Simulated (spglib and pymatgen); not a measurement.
Data:

```yaml
crystal:
  lattice:
    - [-4.59884, 4.59884, 4.59884]
    - [4.59884, -4.59884, 4.59884]
    - [4.59884, 4.59884, -4.59884]
  atoms:
    - { symbol: Co, position: [0.50000, 0.00000, 0.00000] }
    - { symbol: Co, position: [0.00000, 0.50000, 0.00000] }
    - { symbol: Co, position: [0.50000, 0.50000, 0.50000] }
    - { symbol: Co, position: [0.00000, 0.00000, 0.50000] }
    - { symbol: Sn, position: [0.00000, 0.00000, 0.00000] }
    - { symbol: Sb, position: [0.84030, 0.17183, 0.33153] }
    - { symbol: Sb, position: [0.15970, 0.82817, 0.66847] }
    - { symbol: Sb, position: [0.84030, 0.50877, 0.66847] }
    - { symbol: Sb, position: [0.15970, 0.49123, 0.33153] }
    - { symbol: Sb, position: [0.33153, 0.84030, 0.17183] }
    - { symbol: Sb, position: [0.66847, 0.15970, 0.82817] }
    - { symbol: Sb, position: [0.66847, 0.84030, 0.50877] }
    - { symbol: Sb, position: [0.33153, 0.15970, 0.49123] }
    - { symbol: Sb, position: [0.17183, 0.33153, 0.84030] }
    - { symbol: Sb, position: [0.82817, 0.66847, 0.15970] }
    - { symbol: Sb, position: [0.50877, 0.66847, 0.84030] }
    - { symbol: Sb, position: [0.49123, 0.33153, 0.15970] }
```

Q: Determine the space group and list the independent atoms.

A: Cubic, point group m-3, Pearson symbol cI34; the primitive cell holds 17 atoms. Sites, in one of the equivalent choices of origin:

Space group Im-3 (No. 204); a = b = c = 9.198 Å, α = β = γ = 90.00°

```json
[
 {"atom": "Co", "site": "8c", "symmetry": ".-3.", "x": "0.2500", "y": "0.2500", "z": "0.2500"},
 {"atom": "Sn", "site": "2a", "symmetry": "m-3.", "x": "0.0000", "y": "0.0000", "z": "0.0000"},
 {"atom": "Sb", "site": "24g", "symmetry": "m..", "x": "0.0000", "y": "0.1597", "z": "0.3315"}
]
```

The structure is the DFT-relaxed one (GGA, GGA+U or r2SCAN) of Materials Project entry mp-15868. (spglib and pymatgen; tolerance 0.01 Å.)
